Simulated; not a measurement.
# Se on Ru(0001): change of the work function, part 4 of 5

Aim: the work function of Ru(0001) at several coverages of Se (fcc site), and the dipole that each adsorbate carries.

Plane-wave DFT, PBE, built-in PAW.

So far, work function, upper face (eV): step 2 (the clean slab) 5.03; step 3 (37 atoms, coverage 0.111 ML, cell 3x3) 4.98; step 4 (17 atoms, coverage 0.25 ML, cell 2x2) 4.91; step 5 (18 atoms, coverage 0.5 ML, cell 2x2) 4.43.

## 6. Adsorbate added, k-mesh 13×13×1, coverage 1 ML

System of this step: Se/Ru(0001). The cell holds 5 atoms: 4 Ru and 1 Se. Cell: a = 2.700 Å, b = 2.700 Å, c = 26.695 Å, α = 90.0°, β = 90.0°, γ = 60.0°. Vacuum lies along c.

Another coverage, to see how the dipoles act on each other as their distance changes.

Input file input.yaml:

```yaml
crystal:
  lattice:
    - [2.7, 0.0, 0.0]
    - [1.35, 2.3382685902, 0.0]
    - [0.0, 0.0, 26.6947082218]
  atoms:
    - { symbol: Ru, position: [0.6666666667, 0.6666666667, 0.3371454719] }
    - { symbol: Ru, position: [0.0, 0.0, 0.417251236] }
    - { symbol: Ru, position: [0.6666666667, 0.6666666667, 0.4981372326] }
    - { symbol: Ru, position: [0.0, 0.0, 0.5760392236] }
    - { symbol: Se, position: [0.3333333333, 0.3333333333, 0.6628545281] }
kpoints:
  mp_grid: { grid: [13, 13, 1] }
hamiltonian:
  xc: pbe
scf:
  occupations: { method: fermi_dirac, width: 0.1 }
  convergence: { dr2_threshold: 1.0e-08 }
efield:
  axis: 3
  dipole_correction: true
  ramp_position: 0.97
  ramp_width: 0.06
relax:
  f_tol: 0.02
  max_steps: 60
  constraints: [{ sites: [0, 1] }]
output:
  bader: true
  write_potential: true
  write_density: true
  volumetric_format: npy
```

Command:

```
$ dft run input.yaml --threads 4 --pin off --max-ram 12288MiB --backend cpu --events-out ev --progress --plain --runs-dir out
```

Numbers of over 12 decimals in the logs are rounded to 6 here.

The log of the run:

```text
[...]
Crystal: 5 atoms, lattice volume = 168.532 Å³
Basis set: ecut = 420 eV, 3335 PW (Γ), exchange–correlation on 40×40×360 points (8 copies of the dense FFT grid, shifted against one another)
Bands: 48, of which v1, the nominal top of the filled ones, is band 40 counted from 1 (39 counted from 0)
Symmetry: 6 space group operations
[...]
- { symbol: Ru, position: [0.666667, 0.666667, 0.497769] }
[...]
- { symbol: Se, position: [0.333333, 0.333333, 0.656565] }
--- Bader charges: 5 sites ---
  site symbol  charge [e]  shift [e]
     0     Ru     -0.0553     0.0000
     1     Ru      0.0586     0.0000
     2     Ru      0.0148     0.0000
     3     Ru      0.0916     0.0005
     4     Se     -0.1097     0.0005
  estimated error of the sums over rays = 3.1e-4 e
[key lines of the parts left out:]
SCF converged after 6 iterations
Free energy (F): -28982.010708 eV
Fermi energy:    6.590723 eV
Dipole field:    D = 0.048077 V/Å  (p = 0.044778 e·Å, saw-weighted, corrected)
Work function:   Φ+ = 3.7471 eV   Φ− = 5.0305 eV
```

Run time: 24 s. Hardware: 4 threads of Arm Neoverse V2, shared host; peak memory 0.53 GiB.

Step by step:

```csv
step,energy less that of the first step (eV),largest force component (eV/Å)
1,0.0000,0.7363
2,-0.0735,0.4205
3,-0.0780,0.3720
4,-0.0856,0.0249
5,-0.0857,0.0029
```

The run keeps the 6 symmetry operations that it works with, so distortions that break them were not tested.

The atoms that moved most (Å):

```csv
atom,dx,dy,dz,length
Se5,0.000,0.000,-0.168,0.168
Ru4,0.000,0.000,0.071,0.071
Ru3,0.000,0.000,-0.010,0.010
```

Running mean over 2.138 Å of the planar mean; the ramp of the sawtooth is left out. The electron's electrostatic potential energy less the Fermi level by z:

```csv
z (Å),electron's electrostatic potential energy less the Fermi level (eV)
3.5,5.03
4.0,5.03
4.5,5.03
5.0,5.02
5.5,5.01
6.0,4.94
6.5,4.72
7.0,3.90
7.5,0.692
8.0,-6.31
8.5,-12.4
9.0,-14.3
9.5,-14.6
10.0,-14.7
10.5,-14.8
11.0,-14.8
11.5,-14.8
12.0,-14.7
12.5,-14.7
13.0,-14.8
13.5,-14.8
14.0,-14.5
14.5,-14.5
15.0,-14.7
15.5,-15.0
16.0,-15.0
16.5,-11.9
17.0,-8.39
17.5,-7.27
18.0,-5.59
18.5,-2.54
19.0,0.651
19.5,2.93
20.0,3.58
20.5,3.71
21.0,3.74
21.5,3.75
22.0,3.75
22.5,3.75
23.0,3.75
23.5,3.75
```

The relaxation took 5 steps and lowered the energy by 0.086 eV; the largest force on the free atoms ends at 0.0029 eV/Å.

The covered face has 3.75 eV, -1.28 eV against the clean one; the bare back face has moved by -0.03 eV, a measure of how thin the slab is.

## 7. Work function against coverage

This step: plane-wave DFT, PBE, built-in PAW; work function against coverage.

The runs are now put side by side.

Numbers from this step:

| Item | Value |
| --- | --- |
| work function of the clean face | 5.030 eV |
| largest change of the work function | -1.283 eV |

Table of work function of the covered face by coverage:

```csv
coverage (adsorbates/nm²),work function of the covered face (eV)
0.00,5.03
1.76,4.98
3.96,4.91
7.92,4.43
15.84,3.75
```

The dipole per adsorbate comes from the change of the cell's dipole. Coverage, by row:

```csv
coverage (1/nm²),coverage (ML),work function (eV),change (eV),"dipole per adsorbate, positive end outwards (debye)",mean height of the added atoms over the highest substrate atom (Å)
1.76,0.1111,4.982,-0.0481,0.083,1.913
3.96,0.25,4.913,-0.1165,0.065,1.933
7.92,0.5,4.43,-0.5998,0.191,1.983
15.84,1,3.747,-1.283,0.21,2.078
```

## 8. The slab at 0.25 ML, atoms frozen

This step: plane-wave DFT, PBE, built-in PAW.

System of this step: Se/Ru(0001). The cell holds 17 atoms: 16 Ru and 1 Se. Its edges and angles: a = 5.400 Å, b = 5.400 Å, c = 26.695 Å, α = 90.0°, β = 90.0°, γ = 60.0°. Vacuum lies along c.

To see where the charge goes, the covered slab, the bare substrate and the adsorbate layer are each run at the same frozen positions and on the same grid.

Input file input.yaml:

```yaml
crystal:
  lattice:
    - [5.4, 0.0, 0.0]
    - [2.7, 4.6765371804, 0.0]
    - [0.0, 0.0, 26.6947082218]
  atoms:
    - { symbol: Ru, position: [0.3333333333, 0.3333333333, 0.3371454719] }
    - { symbol: Ru, position: [0.0, 0.0, 0.417251236] }
    - { symbol: Ru, position: [0.3334921655, 0.3334921655, 0.4984272446] }
    - { symbol: Ru, position: [0.0011981962, 0.0011981962, 0.5768080347] }
    - { symbol: Ru, position: [0.3333333333, 0.8333333333, 0.3371454719] }
    - { symbol: Ru, position: [0.0, 0.5, 0.417251236] }
    - { symbol: Ru, position: [0.3334921655, 0.833015669, 0.4984272446] }
    - { symbol: Ru, position: [0.0011981962, 0.4976036076, 0.5768080347] }
    - { symbol: Ru, position: [0.8333333333, 0.3333333333, 0.3371454719] }
    - { symbol: Ru, position: [0.5, 0.0, 0.417251236] }
    - { symbol: Ru, position: [0.833015669, 0.3334921655, 0.4984272446] }
    - { symbol: Ru, position: [0.4976036076, 0.0011981962, 0.5768080347] }
    - { symbol: Ru, position: [0.8333333333, 0.8333333333, 0.3371454719] }
    - { symbol: Ru, position: [0.5, 0.5, 0.417251236] }
    - { symbol: Ru, position: [0.8333333333, 0.8333333333, 0.4966723438] }
    - { symbol: Ru, position: [0.5, 0.5, 0.5760799338] }
    - { symbol: Se, position: [0.1666666667, 0.1666666667, 0.6492300063] }
kpoints:
  mp_grid: { grid: [7, 7, 1] }
hamiltonian:
  xc: pbe
scf:
  occupations: { method: fermi_dirac, width: 0.1 }
  convergence: { dr2_threshold: 1.0e-08 }
efield:
  axis: 3
  dipole_correction: true
  ramp_position: 0.97
  ramp_width: 0.06
output:
  write_potential: true
  write_density: true
  volumetric_format: npy
```

The log of the run:

```text
[...]
Crystal: 17 atoms, lattice volume = 674.129 Å³
Basis set: ecut = 420 eV, 13103 PW (Γ)
Bands: 164, of which v1, the nominal top of the filled ones, is band 136 counted from 1 (135 counted from 0)
Symmetry: 6 space group operations
[...]
k-points: 8 of 49 (time reversal used)
[...]
SCF iter   1: F=—  HF=-99522.657557 eV  |F-HF|=—  |Δ(HF+E_count)|=         —  Δρ=1.21e-2  dr2=8.75e0  ethr=1.77e-3  p=0.089 e·Å  D=2.38e-2 V/Å  ΔV_dip=-0.64 eV  dr2_dipole=1.70e0  V_vac-E_F(+/−)=4.14/4.77 eV  ⟨swp⟩=7.6  Hψ=5324  notcnv=0  defer=2
[...]
SCF iter  10: F=-99522.457728 eV  HF=-99522.457728 eV  |F-HF|=7.54e-9  |Δ(HF+E_count)|=   2.76e-8  Δρ=7.03e-7  dr2=3.61e-9  ethr=3.68e-12  p=0.018 e·Å  D=4.79e-3 V/Å  ΔV_dip=-0.13 eV  dr2_dipole=2.67e-10  V_vac-E_F(+/−)=4.91/5.04 eV  ⟨swp⟩=9.9  Hψ=3592  notcnv=0
SCF 1 converged in 10 iterations: F = -99522.457728 eV  dr2 = 3.61e-9
[...]
SCF converged after 10 iterations
Free energy (F): -99522.457728 eV
[...]
Internal energy: -99521.841166 eV  (E = F + TS)
E sigma→0 (E₀):  -99522.149447 eV
Entropy (-TS):   -0.616562 eV (-36.268 meV/atom)
Fermi energy:    4.725568 eV
Dipole field:    D = 0.004805 V/Å  (p = 0.017901 e·Å, saw-weighted, corrected)
Work function:   Φ+ = 4.9129 eV   Φ− = 5.0412 eV
[...]
--- Band table (eV; the first three rows and the last of 8) ---
  k-point 0: bands = [... 132 lower, 5.1409, 5.1409, 5.5006, 5.6419, 5.6419, 5.8247, 5.8647, 5.8647, ... 24 higher]
  k-point 1: bands = [... 132 lower, 4.9344, 5.0212, 5.0417, 5.3468, 5.4431, 5.5912, 5.6389, 5.8192, ... 24 higher]
  k-point 2: bands = [... 132 lower, 4.5501, 4.6031, 4.6481, 4.7194, 4.8232, 5.0842, 5.2813, 5.2956, ... 24 higher]
  k-point 7: bands = [... 132 lower, 4.1513, 4.2004, 4.2916, 4.3803, 4.4186, 4.7626, 4.8581, 5.0307, ... 24 higher]
```

It took 34 s on 4 threads; peak memory 2.6 GiB; 2.2 min of CPU time.

The column dr2 measures how far the density is from self-consistency, as an energy; F and HF (Harris–Foulkes) agree once it is small.

This step gave:

```yaml
energy_at_zero_smearing: -99522.1494 eV
work_function_upper_face: 4.913 eV
work_function_lower_face: 5.041 eV
dipole_along_the_normal: 0.01790 e·Å
step_between_the_vacuum_levels: -0.1283 eV
```

The work function of the upper face is 4.91 eV.

## 9. The substrate of the 0.25 ML cell alone

System of this step: Se/Ru(0001), substrate alone, atoms held. The cell holds 16 atoms: 16 Ru. Its edges and angles: a = 5.400 Å, b = 5.400 Å, c = 26.695 Å, α = 90.0°, β = 90.0°, γ = 60.0°. Vacuum lies along c.

The second part, atoms unmoved.

Edit input.yaml of step 8 so:

```diff
@@ -22,3 +22,2 @@
     - { symbol: Ru, position: [0.5, 0.5, 0.5760799338] }
-    - { symbol: Se, position: [0.1666666667, 0.1666666667, 0.6492300063] }
 kpoints:
```

The log of the run:

```text
[...]
Crystal: 16 atoms, lattice volume = 674.129 Å³
Basis set: ecut = 420 eV, 13103 PW (Γ)
Bands: 154, of which v1, the nominal top of the filled ones, is band 128 counted from 1 (127 counted from 0)
Symmetry: 6 space group operations
[...]
k-points: 8 of 49 (time reversal used)
[...]
SCF iter   1: F=—  HF=-94050.890850 eV  |F-HF|=—  |Δ(HF+E_count)|=         —  Δρ=7.06e-3  dr2=1.26e0  ethr=1.77e-3  p=0.012 e·Å  D=3.14e-3 V/Å  ΔV_dip=-0.08 eV  dr2_dipole=6.94e-4  V_vac-E_F(+/−)=4.65/4.74 eV  ⟨swp⟩=8.0  Hψ=5111  notcnv=0
[...]
SCF iter  10: F=-94050.875985 eV  HF=-94050.875985 eV  |F-HF|=1.48e-9  |Δ(HF+E_count)|=   4.70e-9  Δρ=3.54e-7  dr2=9.95e-10  ethr=3.91e-12  p=0.003 e·Å  D=9.36e-4 V/Å  ΔV_dip=-0.02 eV  dr2_dipole=5.47e-13  V_vac-E_F(+/−)=5.05/5.08 eV  ⟨swp⟩=5.4  Hψ=2911  notcnv=0
SCF 1 converged in 10 iterations: F = -94050.875985 eV  dr2 = 9.95e-10
[...]
SCF converged after 10 iterations
Free energy (F): -94050.875985 eV
[...]
Internal energy: -94050.220494 eV  (E = F + TS)
E sigma→0 (E₀):  -94050.548239 eV
Entropy (-TS):   -0.655491 eV (-40.968 meV/atom)
Fermi energy:    4.203911 eV
Dipole field:    D = 0.000937 V/Å  (p = 0.003491 e·Å, saw-weighted, corrected)
Work function:   Φ+ = 5.0532 eV   Φ− = 5.0782 eV
[...]
--- Band table (eV; the first three rows and the last of 8) ---
  k-point 0: bands = [... 124 lower, 4.3998, 4.3998, 5.1827, 5.1827, 5.2690, 5.2690, 5.2702, 5.3416, ... 22 higher]
  k-point 1: bands = [... 124 lower, 4.3335, 4.3411, 4.6077, 4.9713, 4.9783, 5.0974, 5.1781, 5.1900, ... 22 higher]
  k-point 2: bands = [... 124 lower, 4.0726, 4.0742, 4.1060, 4.2401, 4.2825, 4.7481, 4.7584, 4.7856, ... 22 higher]
  k-point 7: bands = [... 124 lower, 3.5992, 3.7755, 3.8520, 3.8637, 3.9158, 4.1347, 4.1650, 4.4363, ... 22 higher]
```

Run time: 30 s. Hardware: 4 threads; peak memory 2.4 GiB; 1.9 min of CPU time.

Numbers from this step:

```
energy at zero smearing        : -94050.5482 eV
work function, upper face      : 5.053 eV
work function, lower face      : 5.078 eV
dipole along the normal        : 0.003491 e·Å
step between the vacuum levels : -0.02503 eV
```

The work function of the upper face is 5.05 eV.

## 10. The adsorbate layer of the 0.25 ML cell alone

System of this step: Se/Ru(0001), adsorbate layer alone, atoms held. The cell holds 1 atom: 1 Se. Its edges and angles: a = 5.400 Å, b = 5.400 Å, c = 26.695 Å, α = 90.0°, β = 90.0°, γ = 60.0°. Vacuum lies along c.

The third part; a free layer of atoms may carry a moment, so spin is on.

input.yaml, the sections that differ from step 9:

```yaml
crystal:
  lattice:
    - [5.4, 0.0, 0.0]
    - [2.7, 4.6765371804, 0.0]
    - [0.0, 0.0, 26.6947082218]
  atoms:
    - { symbol: Se, position: [0.1666666667, 0.1666666667, 0.6492300063], spin: 1.0 }
magnetization:
  spin_polarized: true
# kpoints, hamiltonian, scf, efield, output: as in step 9
```

The log of the run:

```text
[...]
Crystal: 1 atoms, lattice volume = 674.129 Å³
Basis set: ecut = 420 eV, 13103 PW (Γ)
Bands: 13, of which v1, the nominal top of the filled ones, is band 8 counted from 1 (7 counted from 0)
Symmetry: 12 space group operations
k-points: 8 of 49
[...]
Starting moments: Σ|m| = 1 μB on 1 of 1 site
[...]
SCF iter  20: F=—  HF=-5466.779722 eV  |F-HF|=—  |Δ(HF+E_count)|=   7.73e-4  Δρ=5.02e-3 (↑5.02e-3 ↓4.86e-3)  dr2=7.23e-1  dr2_m=4.54e-4  M=2.000 μB ∫|m|=2.079 μB  β_m=1.20  ethr=2.33e-6  p=-0.000 e·Å  D=-1.10e-6 V/Å  ΔV_dip=0.00 eV  dr2_dipole=4.04e-11  V_vac-E_F(+/−)=5.78/5.78 eV  ⟨swp⟩=2.5  Hψ=376  notcnv=0
[...]
spin-set hold released at iteration 20 (site moments' squared step at or under half its running peak, from the soft ceiling on): the magnetisation degrees of freedom join the quasi-Newton model from the next iteration; the mixer history was flushed
SCF iter  21: F=—  HF=-5466.601348 eV  |F-HF|=—  |Δ(HF+E_count)|=   1.78e-1  Δρ=3.02e-3 (↑3.02e-3 ↓2.61e-3)  dr2=2.44e-1  dr2_m=2.94e-4  M=2.000 μB ∫|m|=2.072 μB  β_m=1.20  ethr=2.33e-6  p=-0.000 e·Å  D=-2.49e-6 V/Å  ΔV_dip=0.00 eV  dr2_dipole=9.72e-11  V_vac-E_F(+/−)=5.79/5.79 eV  ⟨swp⟩=3.0  Hψ=430  notcnv=0  κ⁻¹=1.0e0(r=1)
density mixer auto → broyden: gapped, with many states about μ (density of states about μ 1.42 of a free-electron gas's, 42 screened modes)
SCF iter  22: F=—  HF=-5466.545438 eV  |F-HF|=—  |Δ(HF+E_count)|=   5.59e-2  Δρ=2.83e-3 (↑1.70e-4 ↓2.83e-3)  dr2=5.76e-2  dr2_m=1.17e-2  M=2.000 μB ∫|m|=2.065 μB  β_m=1.20  ethr=2.33e-6  p=0.000 e·Å  D=2.64e-6 V/Å  ΔV_dip=-0.00 eV  dr2_dipole=4.95e-11  V_vac-E_F(+/−)=5.88/5.88 eV  ⟨swp⟩=3.6  Hψ=591  notcnv=0  κ⁻¹=2.7e-3(r=2)
[...]
SCF iter  33: F=-5466.572676 eV  HF=-5466.572676 eV  |F-HF|=3.36e-9  |Δ(HF+E_count)|=   3.95e-8  Δρ=1.64e-7 (↑7.33e-8 ↓1.64e-7)  dr2=2.39e-10  dr2_m=4.86e-11  M=2.000 μB ∫|m|=2.065 μB  ethr=3.49e-11  p=0.000 e·Å  D=8.30e-7 V/Å  ΔV_dip=-0.00 eV  dr2_dipole=2.08e-19  V_vac-E_F(+/−)=5.65/5.65 eV  ⟨swp⟩=3.8  Hψ=681  notcnv=0
SCF 1 converged in 33 iterations: F = -5466.572676 eV  dr2 = 2.39e-10
[...]
this state was not tested for a lower state beside it, because the mixer in use, unlike msr1, does not test its closes by its own steps (another_mixer; see scf.mixing.algorithm and scf.lower_state_search)
SCF converged after 33 iterations
Magnetization: 2.0000 μB (9.0000 up, 7.0000 down)
Absolute magnetization: 2.0041 μB (∫|ρ↑−ρ↓|, with the PAW one-centre terms)
[...]
Per-site moments (μB) at R_I (Å): [(1.968639, 2.227500)]
Free energy (F): -5466.572676 eV
[...]
Internal energy: -5466.417693 eV  (E = F + TS)
E sigma→0 (E₀):  -5466.495185 eV
Entropy (-TS):   -0.154983 eV (-154.983 meV/atom)
Fermi energy:    -5.171094 eV
Dipole field:    D = 0.000001 V/Å  (p = 0.000003 e·Å, saw-weighted, corrected)
Work function:   Φ+ = 5.6489 eV   Φ− = 5.6489 eV
[...]
--- Band table (eV; the first three rows and the last of 16) ---
  k-point 0 ↑: bands = [... 4 lower, -52.5429, -17.4365, -6.8269, -6.3968, -6.3968, -0.8834, 0.2378, 0.4960, ... 1 higher]
  k-point 1 ↑: bands = [... 4 lower, -52.5429, -17.4337, -6.8172, -6.4587, -6.4098, -0.6748, 0.3499, 0.6405, ... 1 higher]
  k-point 2 ↑: bands = [... 4 lower, -52.5429, -17.4274, -6.7952, -6.5895, -6.4388, -0.1287, 0.6716, 1.0685, ... 1 higher]
  k-point 7 ↓: bands = [... 4 lower, -52.3669, -15.8347, -5.2548, -5.1507, -4.9981, 1.4956, 1.7668, 2.1591, ... 1 higher]
```

Wall time 8.6 s (4 threads); peak memory 0.85 GiB.

Numbers from this step:

- energy at zero smearing: -5466.4952 eV
- total moment: 2.000 μB
- site moments: 1.969 μB
- work function, upper face: 5.649 eV
- dipole along the normal: 3.09e-6 e·Å

Site moment by atom:

```csv
atom,site moment (μB)
Se1,1.97
```

The free layer carries a moment of 2.0 μB a cell.

## 11. Where the charge went at 0.25 ML

This step: plane-wave DFT, PBE, built-in PAW; density difference on adsorption.

The densities of the parts are taken from that of the whole and averaged over planes; the first moment of what is left gives the step in the potential.

Numbers from this step:

```yaml
largest_charge_moved: -0.004151 e/Å²
potential_step_from_the_moved_charge: -0.1030 eV
```

The electron density difference oscillates, so the rows of the table below give means over windows of 0.5 Å about each position, cut where the curve ends. Its maxima inside the range that stand out by 2 % of the span (Å: e/Å³): 9.64: 3.6e-4, 11.12: 0.00154, 12.01: 8.0e-5, 12.90: 0.00319, 13.64: 0.00420, 14.83: 0.00111, 15.42: 0.00265, 16.46: 0.0120, 18.09: 6.3e-4. Its minima: 10.68: -0.00108, 11.57: -9.2e-4, 12.46: -5.7e-4, 13.35: -0.00425, 14.39: -0.00233, 15.13: -0.00243, 15.87: -0.0121, 17.50: -0.00453, 18.69: -6.7e-4.

Planar mean, whole system less its parts. Electron density difference against z; means over each step:

z (Å), electron density difference (e/Å³) and a bar from the least value:
```
      4.5     0.0000 ###########
      5.0     0.0000 ###########
      5.5     0.0000 ###########
      6.0     0.0000 ###########
      6.5     0.0000 ###########
      7.0    -0.0001 ###########
      7.5    -0.0001 ###########
      8.0     0.0001 ###########
      8.5     0.0002 ###########
      9.0    -0.0001 ###########
      9.5     0.0002 ###########
     10.0     0.0002 ###########
     10.5    -0.0005 ##########
     11.0     0.0004 ############
     11.5    -0.0004 ##########
     12.0    -0.0001 ###########
     12.5    -0.0001 ###########
     13.0     0.0007 ############
     13.5     0.0003 ############
     14.0     0.0011 #############
     14.5    -0.0016 ########
     15.0    -0.0005 ##########
     15.5    -0.0013 #########
     16.0    -0.0058 
     16.5     0.0099 ##############################
     17.0     0.0024 ################
     17.5    -0.0035 ####
     18.0    -0.0001 ###########
     18.5    -0.0004 ##########
     19.0    -0.0005 ##########
     19.5    -0.0002 ###########
     20.0    -0.0001 ###########
     20.5     0.0000 ###########
     21.0     0.0000 ###########
     21.5     0.0000 ###########
     22.0     0.0000 ###########
```

The electrons moved below z oscillates, so the rows of the table below give means over windows of 1 Å about each position, cut where the curve ends. Its maxima inside the range that stand out by 2 % of the span (Å: e/Å²): 10.2: 1.5e-4, 11.3: 1.4e-4, 13.1: 5.8e-4, 13.9: 9.8e-4, 15.0: 1.6e-4, 15.4: 4.1e-5, 17.1: 0.00273, 18.2: 6.7e-4. Its minima: 10.8: -2.7e-4, 12.6: -3.3e-4, 13.3: -5.4e-4, 14.7: -2.4e-5, 15.3: -3.5e-4, 16.0: -0.00415, 17.8: 5.1e-4.

Planar mean, whole system less its parts. Electrons moved below z against z; means over each step:

z (Å), electrons moved below z (e/Å²) and a bar from the least value:
```
        4    0.00000 #################
        5    0.00000 #################
        6   -0.00001 #################
        7   -0.00007 ################
        8   -0.00009 ################
        9   -0.00003 #################
       10    0.00010 ##################
       11   -0.00006 #################
       12   -0.00017 ################
       13   -0.00004 #################
       14    0.00055 #####################
       15   -0.00002 #################
       16   -0.00236 
       17    0.00181 ##############################
       18    0.00064 ######################
       19    0.00028 ###################
       20    0.00003 #################
       21    0.00000 #################
       22    0.00000 #################
```

(Continued in part 5 of 5.)

[Logs are printed without paths, hosts, clocks, repeated set-up lines and the standing remarks that a program may print on its own settings, such as how far it seeks lower states.]

[Hosts, paths, dates, database ids (printed as entryN), source tags and the programs' standing remarks are cut or masked in the printed files.]

[Maps of the electrostatic potential energy from the program leave out the sawtooth potential of an applied field or a dipole correction, so their vacuum need not be flat; planar profiles and work functions include it.]
